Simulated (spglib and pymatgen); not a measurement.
Space group P4/mbm (No. 127); a = b = 7.5966 Å, c = 3.6658 Å, α = β = γ = 90.00°

```tsv
atom	site	symmetry	x	y	z
Dy	4h	m.2m	0.1701	0.3299	0.5000
Mg	2a	4/m..	0.0000	0.0000	0.0000
Cu	4g	m.2m	0.3772	0.1228	0.0000
```

Question: Which reflections appear in the electron diffraction pattern down [011]?

Answer: one of each Friedel pair, out to 0.66 1/Å (kinematic intensities, thin crystal, no double diffraction; above 0.5 % of the strongest):

```csv
hkl,g (1/Å),d (Å),I (%)
200,0.263,3.798,19
1 1 -1,0.330,3.028,2.3
1 -1 1,0.330,3.028,2.3
2 1 -1,0.401,2.492,100
2 -1 1,0.401,2.492,100
3 1 -1,0.498,2.009,0.6
3 -1 1,0.498,2.009,0.6
400,0.527,1.899,35
0 2 -2,0.606,1.651,6.7
4 1 -1,0.607,1.646,26
4 -1 1,0.607,1.646,26
1 2 -2,0.620,1.613,6.0
1 -2 2,0.620,1.613,6.0
2 2 -2,0.661,1.514,6.3
2 -2 2,0.661,1.514,6.3
```

The structure is the DFT-relaxed one (GGA, GGA+U or r2SCAN) of Materials Project entry mp-1205987. (spglib and pymatgen; tolerance 0.01 Å.)
